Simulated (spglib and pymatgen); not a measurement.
This cell was written in a non-standard basis with a shifted origin.

```xyz
28
Lattice="-11.0745 3.5979 -6.4145 -3.7816 -1.0514 5.9390 -2.5250 6.6841 8.1085" Properties=species:S:1:pos:R:3 pbc="T T T"
As    -8.4398     2.1526     5.5395
As   -10.9843     4.7836    -2.3681
As   -13.3902     6.6927     7.4577
As    -4.8601     5.7259     5.9647
Cd   -10.2965     6.2639    -0.4247
Cd    -9.8710     2.9368     3.5722
Cd   -10.9000     6.2030     7.7617
Cd   -13.4665     4.1207     1.4331
Cd   -10.9247     2.3961    -1.5095
Cd    -3.4967     1.1229    -1.2717
Cd    -6.0480     2.8448     1.6859
Cd    -6.6500     3.9392     5.7521
Cd    -2.3999     1.6755     3.7424
Cd    -3.4290     4.9417     7.9319
Cd   -10.9080     7.3556     3.6565
Cd    -7.2519     5.0336     9.8182
Cl    -4.8968     2.0301     3.9242
Cl   -13.8967     2.8335    -0.7509
Cl    -7.3902     4.7079     2.8434
Cl   -13.3176     6.3983     0.2489
Cl   -11.0568     5.0780     4.8407
Cl   -10.8533     3.7125     1.3753
Cl    -8.4032     5.8484     7.5800
Cl    -7.9527     1.9587    -2.2680
Cl    -7.9692     1.1430     1.8436
Cl   -13.5212     7.7639     3.7143
Cl    -2.8057     0.0513     1.5520
Cl    -5.9097     3.1706     8.6608
```

Question: Reduce this cell to its standard setting and name the space group.

Answer: Orthorhombic, point group mmm, Pearson symbol oP28; the primitive cell holds 28 atoms. Sites, in one of the equivalent choices of origin:

Space group Pnma (No. 62); a = 13.294 Å, b = 8.132 Å, c = 7.119 Å, α = β = γ = 90.00°

| atom | site | symmetry | x | y | z |
|---|---|---|---|---|---|
| Cd | 4c | .m. | 0.2605 | 0.2500 | 0.0057 |
| Cd | 4a | -1 | 0.0000 | 0.0000 | 0.0000 |
| Cd | 4c | .m. | 0.0876 | 0.2500 | 0.5013 |
| As | 4c | .m. | 0.0835 | 0.2500 | 0.1457 |
| Cl | 8d | 1 | 0.1676 | 0.0196 | 0.6984 |
| Cl | 4c | .m. | 0.0824 | 0.7500 | 0.3054 |

Structure: Materials Project mp-27899, relaxed with DFT. Analysis: spglib and pymatgen, 0.01 Å.
